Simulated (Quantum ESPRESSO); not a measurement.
**Quadrupole interaction in K2NaYBr6**

```
CELL_PARAMETERS angstrom
      0.00000     5.67577     5.67577
      5.67577     0.00000     5.67577
      5.67577     5.67577     0.00000
ATOMIC_POSITIONS crystal
  K  0.75000 0.75000 0.75000
  K  0.25000 0.25000 0.25000
  Na 0.50000 0.50000 0.50000
  Y  0.00000 0.00000 0.00000
  Br 0.75447 0.24553 0.24553
  Br 0.24553 0.75447 0.75447
  Br 0.24553 0.75447 0.24553
  Br 0.75447 0.24553 0.75447
  Br 0.24553 0.24553 0.75447
  Br 0.75447 0.75447 0.24553
```
Geometry: a computed entry of the Materials Project; it was not checked against measured cells. It is K2NaYBr6 in Fm-3m; whether this form has been observed was not checked. Stability against distortions was not tested. The run has no spin polarisation.

Computed: field gradients by a PBE PAW density (pw.x of a modified build of Quantum ESPRESSO, JTH datasets) with the all-electron reconstruction of Petrilli and co-workers, 30 Ha, k-mesh 4×4×4 through Γ.

```json
[
 {"site": "K (atoms 1, 2)", "site symmetry": "-43m", "Vzz (a.u.)": "0", "η_Q": "–", "∣C_Q∣ (MHz)": "0 (³⁹K)"},
 {"site": "Na (atom 3)", "site symmetry": "m-3m", "Vzz (a.u.)": "0", "η_Q": "–", "∣C_Q∣ (MHz)": "0 (²³Na)"},
 {"site": "Y (atom 4)", "site symmetry": "m-3m", "Vzz (a.u.)": "0", "η_Q": "–", "∣C_Q∣ (MHz)": "–"},
 {"site": "Br (atoms 5, 6, 7, 8, 9, 10)", "site symmetry": "4mm", "Vzz (a.u.)": "0.890", "η_Q": "0.00", "∣C_Q∣ (MHz)": "65.5 (⁷⁹Br)"}
]
```

Quadrupole moments taken as inputs (sizes, barn, from the tables of PySCF and pymatgen): ³⁹K 0.0585, ²³Na 0.104, ⁷⁹Br 0.313.

Principal values are ordered |Vxx| ≤ |Vyy| ≤ |Vzz|, η = (Vxx − Vyy)/Vzz, and C_Q = eQVzz/h is given by its size. Cores are frozen. Against all-electron runs on small test molecules, this scheme's |Vzz| missed by −5 % on Br.
